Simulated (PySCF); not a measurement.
Gas-phase reaction: 6 SiH₂ + SiHF₃ → 3 SiHF + 2 Si₂H₅

Method: PySCF energies plus ideal-gas RRHO corrections (1 bar). † marks an energy on the PBE0/def2-TZVP geometry and frequencies; other levels use their own. 6-31G* has spherical d functions here. Open shells (unrestricted): Si₂H₅ (multiplicity 2); the rest are closed-shell singlets. B3LYP is the form with VWN-RPA correlation. SiHF, Si₂H₅: computed as isolated molecules; such fragments, hydroxides, amides, oligomers or adducts are transient or little studied in the gas. The harmonic model lacks anharmonicity and excited electronic states, which grow with temperature; levels with a mode under 35 cm⁻¹ are left out. Internal rotation in Si₂H₅ is treated as a harmonic vibration of one conformer, which makes the entropy rough.

ΔH° and ΔS° at 298 K: B3LYP/6-31G* -411 kJ, -222 J/K; HF/6-31G* -387 kJ, -226 J/K; HF/def2-TZVP† -411 kJ, -222 J/K; PBE/def2-SVP -498 kJ, -220 J/K; PBE0/def2-QZVP† -492 kJ, -222 J/K; r2SCAN/def2-TZVP† -521 kJ, -222 J/K.

### Question
With the heat capacities included, give log10 K (1 bar) at 600, 1000, 1400, 2000, 2500 K from B3LYP/6-31G*, HF/6-31G*, HF/def2-TZVP†, PBE/def2-SVP, PBE0/def2-QZVP†, r2SCAN/def2-TZVP†.

### Answer
```csv
T (K),B3LYP/6-31G*,HF/6-31G*,HF/def2-TZVP†,PBE/def2-SVP,PBE0/def2-QZVP†,r2SCAN/def2-TZVP†
600,24.2,21.9,24.3,31.9,31.3,33.8
1000,10.1,8.6,10.2,14.8,14.4,15.9
1400,4.3,3.0,4.3,7.6,7.3,8.4
2000,0.0,-1.0,0.1,2.4,2.2,2.9
2500,-1.9,-2.7,-1.8,0.1,-0.1,0.5
```
